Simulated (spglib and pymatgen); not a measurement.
Simulated powder pattern, Cu Kα, λ = 1.54184 Å (kinematic, ideal powder, no thermal factors, no anomalous dispersion; the 14 strongest lines at most, above 1 %, up to 2θ = 90°):

```csv
2θ (°),I/Imax (%)
21.93,26
24.69,30
29.71,51
30.58,21
31.58,100
34.85,13
36.70,39
38.16,14
39.07,34
40.22,29
57.32,21
57.90,19
67.73,11
69.64,11
```

Problem. Pick the candidate that matches the pattern.
A) NdTeCl, P4/nmm, origin choice 1 (No. 129), a = b = 4.4808 Å, c = 8.2128 Å, α = β = γ = 90.00°
B) LaTeCl, P4/nmm, origin choice 1 (No. 129), a = b = 4.5552 Å, c = 8.3201 Å, α = β = γ = 90.00°
C) CeTeCl, Pnma (No. 62), a = 7.9285 Å, b = 4.4839 Å, c = 9.4336 Å, α = β = γ = 90.00°
D) LaTeCl, Pnma (No. 62), a = 8.0004 Å, b = 4.5380 Å, c = 9.4671 Å, α = β = γ = 90.00°

Solution. C, CeTeCl, Pnma (No. 62), a = 7.9285 Å, b = 4.4839 Å, c = 9.4336 Å, α = β = γ = 90.00°

Other candidates: LaTeCl, DFT-relaxed, Materials Project mp-1103189; LaTeCl, DFT-relaxed, Materials Project mp-1018752; NdTeCl, DFT-relaxed, Materials Project mp-1018818.

Structure: Materials Project mp-1102615, relaxed with DFT. Analysis: spglib and pymatgen, 0.01 Å.
